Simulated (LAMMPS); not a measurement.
Size series of Ni (fcc), shape icosahedron, heated in steps.

Model: classical MD, pair style eam/alloy, file NiAlH_jea.eam.alloy (LAMMPS).

```csv
atoms,energy above bulk (eV/atom)
55,0.933
147,0.657
309,0.507
923,0.349
2057,0.268
```

Task: Fit a straight line, y = a + b x^(-1/3), to these rows (x is the first column, y the second) and predict the run at x = 561.

Result: Least squares gives a = -0.021558 and b = 3.610. At x = 561 the fit predicts 0.416 eV/atom. The run itself gave 0.413 eV/atom, so the fit is 0.76 % high.

Caution (1 of the 6 runs): the potential energy dips on heating as the particle rearranges, so no melting point is read from it.

Caution (1 of the 6 runs): 4 % of the atoms had evaporated by the end.
